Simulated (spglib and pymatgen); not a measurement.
Total pair distribution g(r) of the ideal crystal, all pairs weighted alike, broadened by a Gaussian of σ = 0.08 Å:

```
r (Å) | g(r)
      1.5 |  0.00
      1.6 |  0.01
      1.7 | #### 0.32
      1.8 | ####################### 1.94
      1.9 | ############################## 2.51
      2.0 | ######## 0.68
      2.1 |  0.04
      2.2 |  0.00
      2.3 |  0.00
      2.4 |  0.04
      2.5 | ####### 0.62
      2.6 | ########################### 2.26
      2.7 | ######################### 2.11
      2.8 | ############# 1.09
      2.9 | ########################### 2.23
      3.0 | ########################### 2.30
      3.1 | ################## 1.54
      3.2 | ######## 0.67
      3.3 | # 0.11
      3.4 | ## 0.18
      3.5 | ############# 1.07
      3.6 | ################## 1.47
      3.7 | ########## 0.83
      3.8 | ######## 0.65
      3.9 | ######## 0.68
      4.0 | ######## 0.64
      4.1 | ############ 0.98
      4.2 | ########### 0.92
      4.3 | ## 0.20
      4.4 | ## 0.14
      4.5 | ########### 0.93
      4.6 | #################### 1.65
      4.7 | ############# 1.11
      4.8 | ############## 1.17
      4.9 | ############## 1.21
      5.0 | ################## 1.49
      5.1 | ########################## 2.21
      5.2 | ############# 1.11
      5.3 | ############# 1.10
      5.4 | ############### 1.23
      5.5 | ######## 0.70
      5.6 | ############# 1.06
      5.7 | ################ 1.32
      5.8 | ######### 0.78
      5.9 | ### 0.23
      6.0 | ### 0.29
```

### Question
Which structure gives this pair distribution?
A. RbHgF3, Pm-3m (No. 221), a = b = c = 4.5492 Å, α = β = γ = 90.00°
B. Rb(PRu)2, I4/mmm (No. 139), a = b = 4.0316 Å, c = 13.2118 Å, α = β = γ = 90.00°
C. RbRuF6, R-3m, hexagonal axes (No. 166), a = b = 7.6842 Å, c = 7.5512 Å, α = β = 90.00°, γ = 120.00°
D. KRuF6, R-3m, hexagonal axes (No. 166), a = b = 7.4862 Å, c = 7.3020 Å, α = β = 90.00°, γ = 120.00°

### Answer
C, RbRuF6, R-3m, hexagonal axes (No. 166), a = b = 7.6842 Å, c = 7.5512 Å, α = β = 90.00°, γ = 120.00°

Other candidates: KRuF6, DFT-relaxed, Materials Project mp-8013; Rb(PRu)2, DFT-relaxed, Materials Project mp-1206858; RbHgF3, DFT-relaxed, Materials Project mp-7482.

Coordinates from mp-8014 of the Materials Project (computed, not measured). (spglib and pymatgen; tolerance 0.01 Å.)
